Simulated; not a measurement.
# Phonons of TaInCu in the AlB2 type, part 3 of 3

Question: is the lattice of TaInCu in the AlB2 type stable, and if so, what are its coupling constant and resistivity?

DFT PBEsol, scalar-relativistic, plane waves, PAW; PAW set soft_1.

So far, highest frequency, solved or plainly interpolated (cm⁻¹): step 5 (phonons: q 2×2×2, k 4×4×6) 247. Also lowest on path (cm⁻¹): step 5 -81.6. The relaxed cell has a = 4.388, c = 2.983 Å (conventional setting).

The structure was built from a prototype and need not be the compound's stable phase.

### Step 6. Lattice stability: q 3×3×2, k 6×6×8

An imaginary mode on so few k-points may come from the sampling, so the phonons are repeated with another q and k mesh.

Contents of input.yaml:

```yaml
crystal:
  lattice:
    - [4.3884496785, 3.2081e-06, 0.0]
    - [-2.1942276176, 3.8005073007, 0.0]
    - [0.0, 0.0, 2.9830128483]
  atoms:
    - { symbol: Ta, position: [0.0, 0.0, 0.0] }
    - { symbol: In, position: [0.3333333333, 0.6666666667, 0.5] }
    - { symbol: Cu, position: [0.6666666667, 0.3333333333, 0.5] }
kpoints:
  mp_grid: { grid: [6, 6, 8] }
hamiltonian:
  xc: pbesol
  pseudopotentials: { kind: paw, paw: { folder: soft_1 }, xc_functional: pbe }
scf:
  occupations: { method: methfessel_paxton, width: 0.2 }
output:
  eigenvalues: true
phonons:
  method: dfpt
  qmesh: [3, 3, 2]
  temperatures: { t_max: 1000, t_step: 50 }
  qpath:
    path:
      - [[0.0, 0.0, 0.0], [0.5, 0.0, 0.0], [0.33333333, 0.33333333, 0.0], [0.0, 0.0, 0.0], [0.0, 0.0, 0.5], [0.5, 0.0, 0.5], [0.33333333, 0.33333333, 0.5], [0.0, 0.0, 0.5]]
      - [[0.5, 0.0, 0.5], [0.5, 0.0, 0.0]]
      - [[0.33333333, 0.33333333, 0.5], [0.33333333, 0.33333333, 0.0]]
    npoints: 10
```

Started as:

```bash
$ dft run input.yaml --threads 4 --pin off --max-ram 12288MiB --backend cpu --events-out ev --progress --plain --runs-dir out
```

Numbers of over 12 decimals in the logs are rounded to 6 here.

The program printed:

```text
[...]
Crystal: 3 atoms, lattice volume = 49.752 Å³
Basis set: ecut = 420 eV, 963 PW (Γ), exchange–correlation on 60×60×40 points (8 copies of the dense FFT grid, shifted against one another)
Bands: 27, of which v1, the nominal top of the filled ones, is band 23 counted from 1 (22 counted from 0)
Symmetry: 12 space group operations
k-points: 35 of 288 (time reversal used)
[...]
SCF iter   1: F=—  HF=-21929.426390 eV  |F-HF|=—  |Δ(HF+E_count)|=         —  Δρ=6.54e-1  dr2=1.83e2  ethr=3.10e-3  ⟨swp⟩=4.3  Hψ=3254  notcnv=0
[...]
SCF iter  15: F=-21920.958080 eV  HF=-21920.958080 eV  |F-HF|=0.00e0  |Δ(HF+E_count)|=  2.91e-11  S|Δr|=    0.00e0  Δρ=6.83e-8  dr2=2.37e-12  ethr=1.00e-12  ⟨swp⟩=5.2  Hψ=4273  notcnv=0
SCF 1 converged in 15 iterations: F = -21920.958080 eV  dr2 = 2.37e-12
[...]
SCF converged after 15 iterations
[...]
Free energy (F): -21920.958080 eV
[...]
Internal energy: -21920.956253 eV  (E = F + TS)
E sigma→0 (E₀):  -21920.957623 eV
Entropy (-TS):   -0.001827 eV (-0.609 meV/atom)
Fermi energy:    16.523518 eV
Step filling:    the computed levels leave a gap of 0.0000 eV = 0.0 smearing widths at the electron count; against every level under it full and every level over it empty, smearing changes F+E_penalty+E_count by -0.073 meV and its σ→0 estimate by +0.384 meV
[...]
--- Band table (eV; the first three rows and the last of 35) ---
  k-point 0: bands = [... 19 lower, 14.1948, 14.1948, 14.6989, 18.6819, 19.0663, 19.0663, 20.1987, 20.1987]
  k-point 1: bands = [... 19 lower, 14.5629, 14.5629, 15.1197, 17.9810, 17.9810, 18.8263, 21.2905, 21.4574]
  k-point 2: bands = [... 19 lower, 15.4127, 15.4127, 15.7345, 16.8389, 16.8389, 19.2012, 19.4437, 22.3825]
  k-point 34: bands = [... 19 lower, 14.2566, 14.4581, 15.2262, 15.6551, 17.6144, 19.2784, 19.4239, 20.1288]
[...]
ASR residual: 5.535e-5 → 0.000e0 eV/Å²; symmetrization residual: 2.234e-5 eV/Å²
  ASR residual per site (eV/Å²): 5.54e-5 1.13e-5 2.43e-5
  Γ frequencies (cm⁻¹): 0.00 0.00 0.00 39.14 123.62 151.37 151.37 238.06 238.06
--- Phonons (arbitrary-q DFPT): 6 irreducible q on the 3×3×2 mesh ---
[...]
interpolated dispersion: 93 rows × 9 modes
[...]
```

The job ended after 1.8 min (4 threads of Intel Xeon Platinum 8559C (Emerald Rapids), shared host; peak memory 1 GiB; 6.6 min of CPU time).

Numbers from this step:

```yaml
share_of_imaginary_modes_in_the_plain_interpolation_between_solved_wavevectors: 0.0667
```

Solved on the 3×3×2 mesh alone; all other wavevectors are interpolated. Phonon branches along the path, in cm⁻¹:

```
    point  branch 1  branch 2  branch 3  branch 4  branch 5  branch 6  branch 7  branch 8  branch 9
        Γ         0         0         0        39       124       151       151       238       238
  halfway        45        49        55        87       116       140       143       230       242
        M        56        66        80       100       103       127       162       214       247
  halfway        55        68        83       100       100       115       176       210       246
        K        55        76        90        91        91       113       196       198       246
  halfway        49        51        61        96       114       130       150       227       243
        Γ         0         0         0        39       124       151       151       238       238
  halfway       -44        65        65        87       144       144       148       234       234
        A       -73       110       110       113       122       122       176       229       229
  halfway       -78        90        96       106       122       143       185       220       231
        L       -68        61        79       101       120       158       190       208       233
  halfway       -62        63        65       108       111       163       191       201       235
        H       -56        50        70       100       111       172       192       192       237
  halfway       -77        82        91       109       120       147       187       216       232
        A       -73       110       110       113       122       122       176       229       229
jump to L       -68        61        79       101       120       158       190       208       233
  halfway       -28        62        82        91       125       151       165       211       240
        M        56        66        80       100       103       127       162       214       247
jump to H       -56        50        70       100       111       172       192       192       237
  halfway        -6        67        75        86       106       160       187       194       241
        K        55        76        90        91        91       113       196       198       246
```

The phonon branches as a text plot (rows in cm⁻¹):

```
    240 |*********************          ******     **************
    226 |  ***       **       **********      *****
    213 |     ****  *               ****     **   ********
    199 |         **                    ** **             *******
    186 |        * *               *************  **      ****
    172 |       *   *          ****      ***    **  *     ***
    159 |     **     *        *      ****   **    ********   *
    145 |*****        ********      *         *      **
    132 |   ****      *    *  ***  *           **     ****    **
    118 |****   ***********     *********   ********** *        *
    105 |    ****   **        *********************     ********
     91 |   *    ***         ***   **         **   *****  ****  *
     77 |  *  ******* *     *        ***    ***   ** ***** ******
     64 |   *****   ** *   * *        *******     ********* **
     50 |  *************    *            ***           *****   **
     37 |***          ******                                  *
     23 |**             * *                           *
     10 |*              * *
     -4 |                * *                                 *
    -17 |
    -31 |                   *                        *      *
    -44 |                    *                      *     **
    -58 |                     *         ****       *
    -71 |                      *********    *******
         Γ     M  K      Γ       A     L  H     A|L     M|H     K
```

Lowest modes at the softest wavevector of the mesh. Modes at q = (-0.333, 0.000, 0.500), with each element's share of the kinetic energy (negative means imaginary):

```
mode  frequency (cm⁻¹)  Ta %  In %  Cu %
   1             -76.0     3     3    94
   2              81.8    77    17     6
   3              84.6    80    17     3
   4             103.5     0    59    41
   5             121.0   100     0     0
   6             150.6    18    44    38
```

Displacements in mode 1 (-76.0 cm⁻¹), the largest set to 1, in the home cell (x, y, z of the real part, then of the imaginary part):
```
Ta1 -0.09 -0.05  0.00 -0.04 -0.02  0.00
In2  0.00  0.00 -0.10  0.00  0.00 -0.08
Cu3  0.00  0.00  1.00  0.00  0.00 -0.01
```

Displacements in mode 5 (121.0 cm⁻¹), the largest set to 1, in the home cell:
```
Ta1 -0.58  1.00  0.00
In2  0.00  0.00  0.00
Cu3  0.00  0.00  0.00
```

The modes has structure finer than the step of the table below, so its rows give means over 10 cm⁻¹, whole bins alone (the curve runs from -87.6 to 264 cm⁻¹). Peaks (cm⁻¹: height): Cu -67.7: 0.0154, 51.7: 0.0171, 148.9: 0.0123, 213.0: 0.0232, 235.2: 0.0409; In 67.1: 0.0232, 126.8: 0.0159, 160.0: 0.0212, 213.0: 0.0150, 235.2: 0.0312; Ta 67.1: 0.0443, 98.1: 0.0482, 122.4: 0.0340.

Phonopy on the run's constants, 15x15x19 mesh, Gaussian sigma 2.5 cm⁻¹. Modes against wavenumber; means over each step; values in 1/cm⁻¹/cell:

```
wavenumber (cm⁻¹)       Cu       In       Ta
              -80  0.00454   1.6e-4   1.1e-4
              -70   0.0142   4.4e-4   3.4e-4
              -60   0.0133   3.3e-4   2.7e-4
              -50  0.00942   2.5e-4   2.0e-4
              -40  0.00577   1.6e-4   1.3e-4
              -30  0.00560   1.9e-4   1.3e-4
              -20  0.00260   8.4e-5   7.1e-5
              -10  0.00121   4.9e-5   2.7e-5
                0  0.00115   6.0e-5   6.2e-5
               10  0.00190   1.5e-4   1.6e-4
               20  0.00391   4.9e-4   6.6e-4
               30  0.00591  0.00116  0.00161
               40   0.0101  0.00232  0.00291
               50   0.0155  0.00474  0.00642
               60  0.00697   0.0136   0.0243
               70  0.00572   0.0209   0.0399
               80  0.00460   0.0155   0.0303
               90  0.00391   0.0103   0.0311
              100  0.00678   0.0134   0.0420
              110  0.00706   0.0118   0.0233
              120  0.00737   0.0138   0.0308
              130  0.00876   0.0143   0.0198
              140  0.00807   0.0125   0.0119
              150   0.0117   0.0180   0.0106
              160   0.0105   0.0201  0.00584
              170  0.00573   0.0171  0.00440
              180  0.00260   0.0165  0.00423
              190  0.00205   0.0106  0.00294
              200  0.00801  0.00370   4.9e-4
              210   0.0199   0.0124  0.00122
              220   0.0178   0.0122   9.0e-4
              230   0.0269   0.0199   6.6e-4
              240   0.0343   0.0273  0.00139
              250  0.00625  0.00520   3.6e-4
```

No LO-TO term; unit eigenvectors of the mass-weighted matrix. The modes at Γ (shares of kinetic energy by element, %):

```
mode  frequency (cm⁻¹)  symmetry  Ta %  In %  Cu %
   1               0.0   unnamed    50    32    18
   2               0.0   unnamed    50    32    18
   3               0.0   unnamed    50    32    18
   4              39.1      A2''     5    16    80
   5             123.6      A2''    45    52     3
   6             151.4        E'    49    23    29
   7             151.4        E'    49    23    29
   8             238.1        E'     1    45    54
   9             238.1        E'     1    45    54
```

Displacements in mode 4 (39.1 cm⁻¹), the largest set to 1:
```
Ta1  0.00  0.00 -0.14
In2  0.00  0.00 -0.33
Cu3  0.00  0.00  1.00
```

Displacements in mode 7 (151.4 cm⁻¹), the largest set to 1:
```
Ta1  0.00  0.77  0.00
In2  0.00 -0.67  0.00
Cu3  0.00 -1.00  0.00
```

Among the solved wavevectors the lowest mode, translations apart, is -76 cm⁻¹, imaginary.

### Step 7. Phonons: Fermi–Dirac smearing of 0.3 eV

The phonons are repeated on the same meshes with a wide Fermi–Dirac smearing, to see whether the soft mode comes from sharp features of the Fermi surface.

input.yaml, as its differences from that of step 6:

```diff
@@ -15,3 +15,3 @@
 scf:
-  occupations: { method: methfessel_paxton, width: 0.2 }
+  occupations: { method: fermi_dirac, width: 0.3 }
 output:
```

The program printed:

```text
band count auto-derived: 29 (N_el = 45.0; filled up to band 23; 27 by the electrons, moments and atoms)
[...]
Crystal: 3 atoms, lattice volume = 49.752 Å³
Basis set: ecut = 420 eV, 963 PW (Γ), exchange–correlation on 60×60×40 points (8 copies of the dense FFT grid, shifted against one another)
Bands: 29, of which v1, the nominal top of the filled ones, is band 23 counted from 1 (22 counted from 0)
Symmetry: 12 space group operations
k-points: 35 of 288 (time reversal used)
[...]
SCF iter   1: F=—  HF=-21930.079155 eV  |F-HF|=—  |Δ(HF+E_count)|=         —  Δρ=6.56e-1  dr2=1.86e2  ethr=3.10e-3  ⟨swp⟩=4.2  Hψ=3445  notcnv=0
[...]
SCF iter  15: F=-21921.226760 eV  HF=-21921.226760 eV  |F-HF|=3.64e-12  |Δ(HF+E_count)|=  7.28e-12  Δρ=4.28e-8  dr2=1.18e-12  ethr=1.00e-12  ⟨swp⟩=5.0  Hψ=3961  notcnv=0
SCF 1 converged in 15 iterations: F = -21921.226760 eV  dr2 = 1.18e-12
[...]
WARN: eigensolver did not converge (k=25): 1 band(s) unlocked after 20 sweeps at ethr=1.50e-12 eV (storage-precision floor; scheduled 1.00e-12 eV) (lowest unlocked band 28, counted from 0; max residual 1.11e-5 eV among the unlocked bands, 1.11e-5 eV over every band; other slots of this pass that fall short are told together in one closing line; warning suppressed until the next SCF loop or pass starts)
[...]
SCF converged after 15 iterations
Free energy (F): -21921.226760 eV
[...]
Internal energy: -21920.671879 eV  (E = F + TS)
E sigma→0 (E₀):  -21920.949320 eV
Entropy (-TS):   -0.554881 eV (-184.960 meV/atom)
Fermi energy:    16.499137 eV
[...]
--- Band table (eV; the first three rows and the last of 35) ---
  k-point 0: bands = [... 19 lower, 14.2155, 14.2155, 14.6834, 18.6651, 19.1121, 19.1121, 20.2015, 20.2015, ... 2 higher]
  k-point 1: bands = [... 19 lower, 14.5795, 14.5795, 15.1071, 18.0080, 18.0080, 18.8101, 21.2907, 21.4774, ... 2 higher]
  k-point 2: bands = [... 19 lower, 15.4364, 15.4364, 15.7247, 16.8571, 16.8571, 19.1890, 19.4350, 22.4132, ... 2 higher]
  k-point 34: bands = [... 19 lower, 14.2644, 14.3977, 15.2451, 15.6432, 17.6427, 19.3301, 19.4821, 20.1479, ... 2 higher]
[...]
ASR residual: 1.491e-3 → 0.000e0 eV/Å²; symmetrization residual: 1.430e-5 eV/Å²
  ASR residual per site (eV/Å²): 1.49e-3 5.85e-5 4.79e-4
  Γ frequencies (cm⁻¹): 0.00 0.00 0.00 47.34 122.11 151.13 151.13 236.48 236.48
--- Phonons (arbitrary-q DFPT): 6 irreducible q on the 3×3×2 mesh ---
[...]
interpolated dispersion: 93 rows × 9 modes
[...]
```

Elapsed: 1.8 min, on 4 threads; peak memory 1 GiB.

This step gave:

- share of imaginary modes in the plain interpolation between solved wavevectors: 0.0519
- highest frequency, solved or plainly interpolated: 245.5 cm⁻¹

Solved on the 3×3×2 mesh alone; all other wavevectors are interpolated. The phonon branches at the labelled points (cm⁻¹):

```
    point  branch 1  branch 2  branch 3  branch 4  branch 5  branch 6  branch 7  branch 8  branch 9
        Γ         0         0         0        47       122       151       151       236       236
  halfway        41        50        54        85       115       139       143       228       242
        M        57        62        79        98       101       126       162       212       246
  halfway        58        61        81        98        98       113       176       209       245
        K        59        64        89        90        92       108       195       198       244
  halfway        44        53        59        94       112       130       149       226       242
        Γ         0         0         0        47       122       151       151       236       236
  halfway       -29        68        68        92       145       145       146       233       233
        A       -61       110       110       123       126       126       171       230       230
  halfway       -55        98       103       106       125       145       180       222       232
        L       -47        79        90       102       124       163       184       211       235
  halfway       -46        73        82       117       118       166       186       203       238
        H       -45        63        86       110       126       173       187       193       240
  halfway       -53        89        98       113       123       148       182       218       234
        A       -61       110       110       123       126       126       171       230       230
jump to L       -47        79        90       102       124       163       184       211       235
  halfway        24        70        82        96       126       148       166       211       241
        M        57        62        79        98       101       126       162       212       246
jump to H       -45        63        86       110       126       173       187       193       240
  halfway        25        70        82        87       115       156       188       194       242
        K        59        64        89        90        92       108       195       198       244
```

The phonon branches as a text plot (rows in cm⁻¹):

```
    239 |*********************      ***********   ***************
    226 |  ***       ***      ******           ***
    214 |     ***   *               ****     **   ********
    201 |        ***                    ** **                  **
    188 |        * *                 *********    *       *****
    175 |       *               *****    ***  **** *      **
    163 |     **    *         **      ***   *     ********  *
    150 |*****       *********      **       **      *       *
    137 |  ***        *    ** **   *           *      *       *
    124 |**   **     * ****    ******************************  *
    111 |  ***  *******       * ****    **** *****     ** *  ** *
     99 |   ****** ***         *   *****      **  ******** **  **
     86 |       ****  *      **      **********   * **    *******
     73 |  * ***    *       **         ***  *     ********  ****
     60 |   ********** *   **             **           *****    *
     48 |*****       *******                           *      **
     35 | **          **                              *
     22 |**             * **                         *       *
      9 |*              * * *
     -3 |                *
    -16 |                                           *       *
    -29 |                    *                             *
    -42 |                             *******     **      *
    -55 |                     ********       *****
         Γ     M  K      Γ       A     L  H     A|L     M|H     K
```

Lowest modes at the softest wavevector of the mesh. Modes at q = (0.000, 0.000, 0.500), with each element's share of the kinetic energy (negative means imaginary):

```
mode  frequency (cm⁻¹)  Ta %  In %  Cu %
   1             -60.9     0     5    95
   2             110.4     0    59    41
   3             110.4     0    59    41
   4             122.9   100     0     0
   5             126.0   100     0     0
   6             126.0   100     0     0
```

Displacements in mode 1 (-60.9 cm⁻¹), the largest set to 1, in the home cell:
```
Ta1  0.00  0.00  0.00
In2  0.00  0.00 -0.17
Cu3  0.00  0.00  1.00
```

Displacements in mode 3 (110.4 cm⁻¹), the largest set to 1, in the home cell (x, y, z of the real part, then of the imaginary part):
```
Ta1  0.00  0.00  0.00  0.00  0.00  0.00
In2 -0.73  0.87  0.00  0.24  0.20  0.00
Cu3 -0.81  0.98  0.00  0.26  0.22  0.00
```

Among the solved wavevectors the lowest mode, translations apart, is -60.9 cm⁻¹, imaginary.

### Step 8. Outcome

```yaml
phonon_run_of_the_rows_without_a_label_of_their_own: PBEsol, q 3×3×2, k 6×6×8
softest_mode_on_the_q_mesh: -76 cm⁻¹ at q = (-0.333, 0, 0.5)
highest_frequency_solved_or_plainly_interpolated: 247 cm⁻¹
```

The lattice is dynamically unstable at this level: a mode at q = (-0.333, 0, 0.5) is imaginary, 76i cm⁻¹, so no harmonic coupling constant or resistivity is defined for this structure. These meshes are coarse, and single modes of a metal can move by tens of cm⁻¹ with the k mesh. Spin–orbit coupling, left out here, matters for Ta. The phonon runs are not spin-polarised. The PAW files were made for PBE; under other functionals the run regenerates their frozen core. The structure was built by hand as an ordered model, and its stability against other phases was not tested.

[Logs are printed without paths, hosts, clocks, repeated set-up lines and the standing remarks that a program may print on its own settings, such as how far it seeks lower states.]

[Hosts, paths, dates, database ids (printed as entryN), source tags and the programs' standing remarks are cut or masked in the printed files.]
